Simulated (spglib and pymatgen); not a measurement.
An unreduced description of a crystal follows.

```yaml
crystal:
  lattice:
    - [3.21137, 4.74462, 5.12113]
    - [0.00000, 4.74462, 0.00000]
    - [-2.32036, -4.74462, 5.12113]
  atoms:
    - { symbol: Co, position: [0.43364, 0.69336, 0.49860] }
    - { symbol: Co, position: [0.43364, 0.69336, 0.99860] }
    - { symbol: F, position: [0.28711, 0.43912, 0.80263] }
    - { symbol: F, position: [0.75477, 0.99581, 0.80469] }
    - { symbol: F, position: [0.75477, 0.36083, 0.30469] }
    - { symbol: F, position: [0.58017, 0.94760, 0.19457] }
    - { symbol: F, position: [0.11251, 0.02589, 0.69251] }
    - { symbol: F, position: [0.11251, 0.39091, 0.19251] }
    - { symbol: F, position: [0.28711, 0.84872, 0.30263] }
    - { symbol: F, position: [0.58017, 0.53800, 0.69457] }
    - { symbol: Li, position: [0.93364, 0.19336, 0.49860] }
    - { symbol: Li, position: [0.93364, 0.19336, 0.99860] }
```

Find the space group, the conventional cell and the occupied Wyckoff positions.

Monoclinic, point group 2/m, Pearson symbol mP12; the primitive cell holds 12 atoms. Sites, in one of the equivalent choices of origin:

Space group P2₁/c (No. 14); a = 5.5317 Å, b = 4.7446 Å, c = 5.6223 Å, α = γ = 90.00°, β = 114.38°

```json
[
 {"atom": "Li", "site": "2d", "symmetry": "-1", "x": "0.5000", "y": "0.0000", "z": "0.5000"},
 {"atom": "Co", "site": "2a", "symmetry": "-1", "x": "0.0000", "y": "0.0000", "z": "0.0000"},
 {"atom": "F", "site": "4e", "symmetry": "1", "x": "0.1465", "y": "0.2048", "z": "0.3425"},
 {"atom": "F", "site": "4e", "symmetry": "1", "x": "0.3211", "y": "0.8175", "z": "0.1272"}
]
```

Structure: Materials Project mp-554689, relaxed with DFT. By spglib and pymatgen, symprec 0.01 Å.
